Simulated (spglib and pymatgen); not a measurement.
Space group P4/mmm (No. 123); a = b = 3.857 Å, c = 9.015 Å, α = β = γ = 90.00°

```tsv
atom	site	symmetry	x	y	z
Lu	1a	4/mmm	0.0000	0.0000	0.0000
Bi	2h	4mm	0.5000	0.5000	0.2757
Cl	1b	4/mmm	0.0000	0.0000	0.5000
O	4i	2mm.	0.0000	0.5000	0.1484
```

Q: Generate every atomic position in the conventional cell.

A: 8 atoms, in fractional coordinates:

```csv
atom,x,y,z
Lu,0.0000,0.0000,0.0000
Bi,0.5000,0.5000,0.2757
Bi,0.5000,0.5000,0.7243
Cl,0.0000,0.0000,0.5000
O,0.0000,0.5000,0.1484
O,0.0000,0.5000,0.8516
O,0.5000,0.0000,0.1484
O,0.5000,0.0000,0.8516
```

Structure: Materials Project mp-550805, relaxed with DFT. Worked out with spglib and pymatgen to 0.01 Å.
